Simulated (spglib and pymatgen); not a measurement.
Rh3(PbSe)2: one structure

The cell below is in an arbitrary setting: basis, origin, orientation and order of atoms are not standard.

```
CELL_PARAMETERS angstrom
      0.00000    -6.66121    -4.89097
      2.88439    -1.66530    -4.89097
     -2.88439    -1.66530     9.78194
ATOMIC_POSITIONS crystal
  Pb 0.14566 0.07953 0.44380
  Pb 0.64566 0.07953 0.44380
  Rh 0.14566 0.07953 0.94380
  Rh 0.64566 0.57953 0.44380
  Rh 0.64566 0.57953 0.94380
  Se 0.35872 0.65340 0.01767
  Se 0.93259 0.50565 0.86992
```

Problem. Reduce this cell to its standard setting and name the space group.

Solution. Trigonal, point group -3m, Pearson symbol hR7; the primitive cell holds 7 atoms. Sites, in one of the equivalent choices of origin:

Space group R-3m, hexagonal axes (No. 166); a = b = 5.7688 Å, c = 14.6729 Å, α = β = 90.00°, γ = 120.00°

| atom | site | symmetry | x | y | z |
|---|---|---|---|---|---|
| Rh | 9e | .2/m | 0.0000 | 0.5000 | 0.0000 |
| Pb | 3a | -3m | 0.0000 | 0.0000 | 0.0000 |
| Pb | 3b | -3m | 0.0000 | 0.0000 | 0.5000 |
| Se | 6c | 3m | 0.0000 | 0.0000 | 0.2131 |

Structure: Materials Project mp-1077854, relaxed with DFT. Worked out with spglib and pymatgen to 0.01 Å.
